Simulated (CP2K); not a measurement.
# Several settings converged on FeAl (P4mm, 2 atoms in the cell)

```xyz
2
Lattice="2.9187 0.0000 0.0000 0.0000 2.9187 0.0000 0.0000 0.0000 2.9187" Properties=species:S:1:pos:R:3 pbc="T T T"
Al     1.4594     1.4594     1.5094
Fe     0.0000     0.0000     0.0000
```

Base method: LDA (Pade form), GPW, DZVP-MOLOPT-SR-GTH basis, GTH-PADE potentials (GTH_POTENTIALS) (CP2K 2026.2).

Base settings: CUTOFF = 600 Ry; REL_CUTOFF = 40 Ry; SMEAR/METHOD = FERMI_DIRAC; ELECTRONIC_TEMPERATURE = 1160.45 K; KPOINTS/SCHEME = MONKHORST-PACK 5 5 5; XC_FUNCTIONAL = PADE; Al/BASIS_SET = DZVP-MOLOPT-SR-GTH-q3; Al/POTENTIAL = GTH-PADE-q3; Fe/BASIS_SET = DZVP-MOLOPT-SR-GTH-q16; Fe/POTENTIAL = GTH-PADE-q16.

**The k-point mesh at a smearing width of 0.3 eV**

In this ladder: ELECTRONIC_TEMPERATURE = 3481.36 K. Moved along: GAMMA_CENTERED.

```tsv
KPOINTS/SCHEME	free energy less the last step's (meV/atom)	pressure (GPa)
MONKHORST-PACK 4 4 4	-9.14	-17.35
MONKHORST-PACK 5 5 5	6.85	-16.28
MONKHORST-PACK 6 6 6	-2.23	-16.70
MONKHORST-PACK 7 7 7	0.45	-16.59
MONKHORST-PACK 10 10 10	0.11	-16.60
MONKHORST-PACK 12 12 12	0.00	-16.61
```

Coarsest KPOINTS/SCHEME that holds the free energy within 0.5 meV/atom of the last step, with all finer ones: MONKHORST-PACK 7 7 7; the step before is off by 2.2 meV/atom.

Coarsest KPOINTS/SCHEME that holds the pressure within 0.1 GPa of the last step, with all finer ones: MONKHORST-PACK 6 6 6; the step before is off by 0.33 GPa.

**The width of Methfessel-Paxton smearing**

In this ladder: SMEAR/METHOD = METHFESSEL_PAXTON; ELECTRONIC_TEMPERATURE = default; KPOINTS/SCHEME = MONKHORST-PACK 8 8 8; GAMMA_CENTERED = T.

Narrow widths need finer meshes than wide ones, so the last steps can hold mesh noise.

```csv
SIGMA,free energy less the last step's (meV/atom)
1 eV,-23.77
0.5 eV,-8.71
0.3 eV,-2.81
0.2 eV,-1.11
0.1 eV,-0.16
0.05 eV,0.00
```

Widest SIGMA that holds the free energy within 2 meV/atom of the last step, with all finer ones: 0.2 eV; the step before is off by 2.8 meV/atom.

On the base run: the starting cell has typed, rounded lattice constants, without a prior relaxation at this level. Its lattice was rescaled by up to half a per cent. One atom was moved a little off its site on purpose. Spin polarisation is off. Values carry the incompleteness of an atom-centred basis. In the base run, with a pressure of about -18 GPa the cell is away from its equilibrium volume at this level. Without a gap this mesh is coarse (it stands for a supercell whose shortest vector is 15 Å).
